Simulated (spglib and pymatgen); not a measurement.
```yaml
crystal:
  lattice:
    - [-2.30143, 3.77029, 3.70835]
    - [2.30143, -3.77029, 3.70835]
    - [2.30143, 3.77029, -3.70835]
  atoms:
    - { symbol: Pr, position: [0.20732, 0.45732, 0.75000] }
    - { symbol: Pr, position: [0.79268, 0.54268, 0.25000] }
    - { symbol: Zn, position: [0.39583, 0.83549, 0.56034] }
    - { symbol: Zn, position: [0.60417, 0.16451, 0.43966] }
    - { symbol: Zn, position: [0.77515, 0.83549, 0.93966] }
    - { symbol: Zn, position: [0.22485, 0.16451, 0.06034] }
```

Question: Compute the reciprocal basis b1, b2, b3 (a_i·b_j = 2π δ_ij).

Answer: rows in 1/Å:
```
0.0000  0.8332  0.8472
1.3651  0.0000  0.8472
1.3651  0.8332  0.0000
```

Zone volume 1.927 Å⁻³.

Question: Reduce the Γ-centred 9×9×9 Monkhorst–Pack mesh by symmetry and time reversal: how many points are left?

Answer: 125 of 729.

Coordinates from mp-1072856 of the Materials Project (computed, not measured). Worked out with spglib and pymatgen to 0.01 Å.
